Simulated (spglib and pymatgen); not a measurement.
ReRu$_{3}$ in P6₃/mmc

Space group P6₃/mmc (No. 194); a = b = 5.4497 Å, c = 4.3026 Å, α = β = 90.00°, γ = 120.00°

| atom | site | symmetry | x | y | z |
|---|---|---|---|---|---|
| Re | 2d | -6m2 | 0.6667 | 0.3333 | 0.2500 |
| Ru | 6h | mm2 | 0.1676 | 0.3352 | 0.2500 |

All Ru atoms are moved by 0.15 Å along [010], the rest is kept.

**Question.** What space group results, and how do the sites split?

**Answer.** Orthorhombic, point group mm2 (order 4, from 24), Pearson symbol oS16. Geometry alone; nothing is said of energy. Sites in one of the equivalent settings:

Space group Ama2 (No. 40); a = 4.303 Å, b = 9.439 Å, c = 5.450 Å, α = β = γ = 90.00°

| atom | site | symmetry | x | y | z |
|---|---|---|---|---|---|
| Re | 4b | m.. | 0.2500 | 0.3333 | 0.0000 |
| Ru | 4b | m.. | 0.7500 | 0.1676 | 0.0275 |
| Ru | 4b | m.. | 0.2500 | 0.0838 | 0.2789 |
| Ru | 4b | m.. | 0.2500 | 0.0838 | 0.7762 |

The structure is the DFT-relaxed one (GGA, GGA+U or r2SCAN) of Materials Project entry mp-862630. By spglib and pymatgen, symprec 0.01 Å.
